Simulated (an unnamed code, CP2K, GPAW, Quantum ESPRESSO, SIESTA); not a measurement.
# HfNi (P1, 4 atoms in the cell) computed with different codes at matched settings

Self-consistent single point.

```
CELL_PARAMETERS angstrom
      1.60093    -4.91694     0.00000
      1.60093     4.91694     0.00000
      0.00000     0.00000     4.03489
ATOMIC_POSITIONS crystal
  Hf 0.85959 0.13978 0.74521
  Hf 0.14608 0.86198 0.24918
  Ni 0.57669 0.40886 0.75596
  Ni 0.41764 0.58938 0.24965
```

Shared settings, as the unnamed code writes them: kpoints.mp_grid.grid = 6 6 5; scf.occupations.method = fermi_dirac; scf.occupations.width = 0.1 eV. Potentials and cutoffs stand in the table.

```tsv
code	model	pressure (GPa)	largest force (eV/Å)	cutoff
CP2K	LDA (Pade form), GPW, DZVP-MOLOPT-SR-GTH basis, GTH-PADE potentials (GTH_POTENTIALS)	-14.83	0.442	grid 600 Ry
SIESTA	LDA PW92, numerical atomic orbitals DZP, PseudoDojo LDA standard norm-conserving potentials (rewritten from UPF to PSML)	-12.14	0.261	grid 400 Ry
unnamed code	LDA (PW92), PAW files made with PBE	-7.10	0.344	default
GPAW	LDA (Perdew-Wang 92), GPAW PAW datasets LDA (gpaw-data 1.0.1)	-6.67	0.349	850 eV
Quantum ESPRESSO	LDA (PZ), GBRV 1.5 ultrasoft (LDA) pseudopotentials	-7.17	0.354	50 Ry
```

Size of the force on each atom (eV/Å): Sizes of forces hide their directions.

| code | Hf1 | Hf2 | Ni3 | Ni4 |
|---|---|---|---|---|
| CP2K | 0.341 | 0.442 | 0.243 | 0.045 |
| SIESTA | 0.182 | 0.261 | 0.224 | 0.164 |
| unnamed code | 0.225 | 0.344 | 0.279 | 0.249 |
| GPAW | 0.228 | 0.349 | 0.284 | 0.243 |
| Quantum ESPRESSO | 0.236 | 0.354 | 0.274 | 0.235 |

On the unnamed code's run: spin-orbit coupling is off. Spin polarisation is off.

The spread over the programs that give each value: pressure within 8.16 GPa; largest force within 0.181 eV/Å.

CP2K and SIESTA use small atom-centred bases, whose incompleteness enters pressures, forces and empty levels differently from a plane-wave cutoff. The unnamed code's pressure is given at a fixed set of plane waves, as the other plane-wave codes print theirs; with its correction for the finite basis it is -7.04 GPa. The same LDA comes in different parametrisations, which differ slightly. In the pressure, CP2K (by 7.73) and SIESTA (by 5.04) lie more than 1 GPa from the median of the plane-wave programs. In the force vectors, CP2K (by 0.233) and SIESTA (by 0.088) lie more than 0.08 eV/Å from the median of the plane-wave programs.

The starting cell comes from a database of computed structures (which also holds hypothetical and non-ambient phases and stackings), without a prior relaxation at this level. Its atoms were displaced at random from the sites of space group no. 63.

Keys are those of the unnamed code.
